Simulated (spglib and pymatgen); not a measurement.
**La(FeSi)2: one structure**

La(FeSi)$_{2}$: tetragonal, a = 4.0392 Å, b = 4.0392 Å, c = 9.9402 Å, α = 90.00°, β = 90.00°, γ = 90.00°.

**Question.** Give the spacings of the planes (201) and (031) and the angle between them.

**Answer.** d(201) = 1.979 Å, d(031) = 1.334 Å, angle between normals 88.5°; both lie in the zone [-3 -2 6].

**Question.** Give the spacings of the planes (3 1 -1) and (2 1 -2) and the angle between them.

**Answer.** d(3 1 -1) = 1.267 Å, d(2 1 -2) = 1.698 Å, angle between normals 14.9°; both lie in the zone [-1 4 1].

**Question.** Compute d for (2 -1 3) and (1 -2 2) and their interplanar angle.

**Answer.** d(2 -1 3) = 1.586 Å, d(1 -2 2) = 1.698 Å, angle between normals 34.5°; both lie in the zone [4 -1 -3].

Coordinates from mp-4088 of the Materials Project (computed, not measured). (spglib and pymatgen; tolerance 0.01 Å.)
